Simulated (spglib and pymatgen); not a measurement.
Film: HgPPd5, P4/mmm (No. 123), a = b = 3.9509 Å, c = 7.0605 Å, α = β = γ = 90.00°.

Substrate: GaAs, F-43m (No. 216), a = b = c = 5.7502 Å, α = β = γ = 90.00°; face (110).

How well do low-index faces of HgPPd5 match GaAs (110)? Give a small common cell within about 3 % in length and 1 % in angle.

Several could match; the one computed here: lattice matching after Zur and McGill, cells up to 250 Å², about 3 % in length and 1 % in angle, strain as put on the film; geometry alone, chemistry at the interface ignored.

```tsv
film face	film meshes	substrate meshes	area (Å²)	side 1 (Å)	side 2 (Å)	angle (°)	strain 1 (%)	strain 2 (%)
(001)	3	2	46.8	4.07	11.50	90.0	+2.9	-3.0
(100)	4	5	116.9	4.07	28.75	90.0	+2.9	+1.8
(110)	4	7	163.7	5.75	28.46	90.0	+2.9	+0.8
(101)	3	4	93.5	8.13	11.50	90.0	+0.5	-3.0
```

GaAs: Structure: Materials Project mp-2534, relaxed with DFT.

The structure is the DFT-relaxed one (GGA, GGA+U or r2SCAN) of Materials Project entry mp-1025302. By spglib and pymatgen, symprec 0.01 Å.
